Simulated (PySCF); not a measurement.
Gas-phase reaction: N₂ + N₂H₂ + i-Si₄H₁₀ = 4 HSiNH₂

Method: PySCF energies plus ideal-gas RRHO corrections (1 bar). † marks an energy on the PBE0/def2-TZVP geometry and frequencies; other levels use their own. MP2 and CCSD(T) freeze the core. 6-31G* has spherical d functions here. All species are closed-shell singlets. B3LYP is the form with VWN-RPA correlation. HSiNH₂: computed as isolated molecules; such fragments, hydroxides, amides, oligomers or adducts are transient or little studied in the gas. MP2 isn't extrapolated to the basis-set limit; its ΔH°(298 K) is 178.2 kJ in def2-SVP and 114.6 kJ in def2-TZVPP. CCSD(T) isn't extrapolated to the basis-set limit. The harmonic model lacks anharmonicity and excited electronic states, which grow with temperature; levels with a mode under 35 cm⁻¹ are left out. Internal rotation in i-Si₄H₁₀, HSiNH₂ is treated as a harmonic vibration of one conformer, which makes the entropy rough.

ΔH° and ΔS° at 298 K: B3LYP/6-31G* 121 kJ, 162 J/K; B3LYP/def2-TZVP† 71 kJ, 163 J/K; CCSD(T)/def2-SVP† 169 kJ, 163 J/K; HF/def2-TZVP† 141 kJ, 163 J/K; MP2/def2-TZVPP† 115 kJ, 163 J/K.

Task: With the heat capacities included, give log10 K (1 bar) at 500, 600, 1400, 1600, 2000 K from B3LYP/6-31G*, B3LYP/def2-TZVP†, CCSD(T)/def2-SVP†, HF/def2-TZVP†, MP2/def2-TZVPP†.

Result: 
```tsv
T (K)	B3LYP/6-31G*	B3LYP/def2-TZVP†	CCSD(T)/def2-SVP†	HF/def2-TZVP†	MP2/def2-TZVPP†
500	-4.3	0.9	-9.3	-6.3	-3.6
600	-2.3	2.1	-6.4	-4.0	-1.7
1400	2.9	4.8	1.2	2.2	3.2
1600	3.3	5.0	1.8	2.7	3.6
2000	3.8	5.2	2.6	3.3	4.0
```
